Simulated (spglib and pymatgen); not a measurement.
A powder of Nb$_{2}$O$_{5}$ is tetragonal.

Simulated powder pattern, Cu Kα1, λ = 1.54056 Å (kinematic, ideal powder, no thermal factors, no anomalous dispersion; the 18 strongest lines at most, above 1 %, up to 2θ = 90°):

```tsv
2θ (°)	I/Imax (%)
6.05	16
12.13	12
18.23	25
23.54	46
24.39	100
25.10	12
27.96	9.9
31.81	49
34.76	19
38.47	9.6
43.39	23
47.30	17
50.40	11
52.82	25
53.92	21
57.49	27
66.12	11
73.02	12
```

**Question.** What lattice and cell parameters give these lines?

**Answer.** Centring I, a = 20.627 Å, b = 20.627 Å, c = 3.841 Å, α = 90.00°, β = 90.00°, γ = 90.00°. Lines: 6.05° (110), 12.13° (220), 18.23° (330), 23.54° (101), 24.39° (440), 25.10° (211), 27.96° (321), 31.81° (431)+(501), 34.76° (800), 38.47° (701), 43.39° (770), 47.30° (002), 50.40° (11 3 0)+(970), 52.82° (871), 53.92° (442), 57.49° (11 4 1), 66.12° (772), 73.02° (15 0 1)+(12 9 1). The structure behind the pattern has space group I4/mmm (No. 139); the lines alone need not fix it.

Structure: Materials Project mp-556048, relaxed with DFT. Analysis: spglib and pymatgen, 0.01 Å.
